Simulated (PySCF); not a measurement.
Gas-phase reaction: 3 CH₃NH₂ + 3 C₄H₂ → 3 CH₂NH + 2 C₆H₆

Method: PySCF energies plus ideal-gas RRHO corrections (1 bar). † marks an energy on the PBE0/def2-TZVP geometry and frequencies; other levels use their own. 6-31G* has spherical d functions here. All species are closed-shell singlets. B3LYP is the form with VWN-RPA correlation. CH₂NH: computed as isolated molecules; such fragments, hydroxides, amides, oligomers or adducts are transient or little studied in the gas.

PBE0/def2-TZVP gives ΔH°(298 K) = -963 kJ.

Task: What do PBE0/def2-SVP†, B3LYP/6-31G*, r2SCAN/def2-TZVP† give?

Result: PBE0/def2-SVP†: -1029 kJ; B3LYP/6-31G*: -962 kJ; r2SCAN/def2-TZVP†: -938 kJ. For scale, ΔH°(298 K) is -963 kJ at this level, -935 kJ at ωB97M-V/def2-TZVP†, and runs from -1029 to -814 kJ over the 18 levels computed († marks an energy on the PBE0/def2-TZVP geometry).
